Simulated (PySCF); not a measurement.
Gas-phase reaction: 2 Si + 6 Cl + Si2H6 = 2 H3SiSiCl3

Energies from PySCF, thermal terms from the rigid-rotor harmonic-oscillator model, ideal gas at 1 bar. † marks an energy on the PBE0/def2-TZVP geometry and frequencies. MP2 freezes the core. Open shells (unrestricted): Si (multiplicity 3, electronic degeneracy 9), Cl (multiplicity 2, electronic degeneracy 6); the rest are closed-shell singlets. Spin-orbit splitting is ignored; it lowers the true energy and changes the entropy of Si, Cl. H3SiSiCl3: computed as isolated molecules; such fragments, hydroxides, amides, oligomers or adducts are transient or little studied in the gas. MP2 isn't extrapolated to the basis-set limit; its ΔH°(298 K) is -2430.1 kJ in def2-SVP and -2660.3 kJ in def2-TZVPP. The harmonic model lacks anharmonicity and excited electronic states, which grow with temperature; levels with a mode under 35 cm⁻¹ are left out. Internal rotation in Si2H6, H3SiSiCl3 is treated as a harmonic vibration of one conformer, which makes the entropy rough.

ΔH° and ΔS° at 298 K: HF/def2-TZVP† -1916 kJ, -868 J/K; MP2/def2-SVP† -2430 kJ, -868 J/K; MP2/def2-TZVPP† -2660 kJ, -868 J/K.

### Question
With the heat capacities included, give log10 K (1 bar) at 800, 1200, 1600, 2000, 2500 K from HF/def2-TZVP†, MP2/def2-SVP†, MP2/def2-TZVPP†.

### Answer
```json
[
 {"T (K)": "800", "HF/def2-TZVP†": "79.7", "MP2/def2-SVP†": "113.3", "MP2/def2-TZVPP†": "128.4"},
 {"T (K)": "1200", "HF/def2-TZVP†": "38.1", "MP2/def2-SVP†": "60.5", "MP2/def2-TZVPP†": "70.6"},
 {"T (K)": "1600", "HF/def2-TZVP†": "17.4", "MP2/def2-SVP†": "34.2", "MP2/def2-TZVPP†": "41.7"},
 {"T (K)": "2000", "HF/def2-TZVP†": "5.0", "MP2/def2-SVP†": "18.4", "MP2/def2-TZVPP†": "24.5"},
 {"T (K)": "2500", "HF/def2-TZVP†": "-4.9", "MP2/def2-SVP†": "5.9", "MP2/def2-TZVPP†": "10.7"}
]
```
